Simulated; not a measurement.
A run for the program: R-PBE0/def2-TZVPPD on CH3NO (SMILES NC=O) with ghost functions. Files ending in .json are basis or fitting sets from the Basis Set Exchange.

Input for the program:
```yaml
crystal:
  periodic: [false, false, false]
  atoms:
    - {symbol: N, position_ang: [0.83519716, 0.55814903, 4.02699353]}
    - {symbol: C, position_ang: [-0.04482871, -0.46883156, 4.04830191]}
    - {symbol: O, position_ang: [-0.59905859, -0.92882407, 3.07324436]}
    - {symbol: H, position_ang: [1.05839677, 0.99916810, 3.14850677]}
    - {symbol: H, position_ang: [1.25609252, 0.89996951, 4.87238434]}
    - {symbol: H, position_ang: [-0.21577782, -0.86311652, 5.06593548]}
basis:
  gaussian:
    orbitals: def2-TZVPPD.json
    ghost_atoms:
      - {symbol: Si, position_ang: [-0.01403670, -0.00036480, 0.16241460]}
      - {symbol: H, position_ang: [0.61465938, 1.04075699, 1.01291208]}
      - {symbol: H, position_ang: [0.23914788, 0.38959032, -1.24868458]}
      - {symbol: H, position_ang: [-1.47000788, -0.03709266, 0.39428840]}
      - {symbol: H, position_ang: [0.62066218, -1.30879196, 0.41315955]}
hamiltonian:
  xc: {name: PBE0}
scf: {lower_state_search: off}
```

The head of its log:

```
Functional definition: PBE0
[...]
these checks for a lower state are left out or cut short: stability, starts, cluster_reference, orbital_swaps, neighbouring_geometries, increment
integrals: 0.20 GiB planned
1224 factors; their error is unknown
mean field: 1.69 GiB planned
mean field evaluation 1: about -4614.0118 eV, gradient 5.8e1 eV
mean field evaluation 2: about -4605.4501 eV, gradient 8.8e1 eV
```

### Question
Give the final energy of this run.

### Answer
-169.7805 hartree.
